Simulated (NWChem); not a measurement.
System: C₂H₂BrCl; SMILES C=C(Cl)Br

Here is an NWChem input.

```
start job
memory heap 200 mb stack 900 mb global 1100 mb
geometry units angstroms noautosym nocenter noautoz
  C     -1.813643     0.804365     0.000000
  C     -0.502966     0.571149     0.000000
  Cl     0.670629     1.829856     0.000000
  Br     0.211029    -1.171335     0.000000
  H     -2.524923    -0.022264     0.000000
  H     -2.184948     1.830913     0.000000
end
basis spherical
  * library 6-31g*
end
dft
  xc hfexch
  iterations 150
end
property
  shielding
end
task dft property
```

Structure relaxed at the PBE0/def2-SVP level.

GIAO values for the isolated, static molecule; σ is the absolute isotropic shielding, δ = σ(reference) − σ with the isolated reference molecule computed at the same levels (13C: tetramethylsilane, 1H: tetramethylsilane). Spin-orbit effects, on the heavy nuclei and on their neighbours, are missing.

Atoms are numbered as in the input.

Task: Give the results of this calculation. (Hartree-Fock/6-31G* (spherical d), GIAO.) Quantities: δ C1 (ppm); δ C2 (ppm); σ Cl3 (ppm); σ Br4 (ppm); δ H5 (ppm); δ H6 (ppm).

Result: The δ C1 (ppm) is 125.4 and the δ C2 (ppm) is 134.2. The σ Cl3 (ppm) is 730.3. The σ Br4 (ppm) comes out as 2156.3 and the δ H5 (ppm) comes out as 5.84. The δ H6 (ppm) is 5.82.
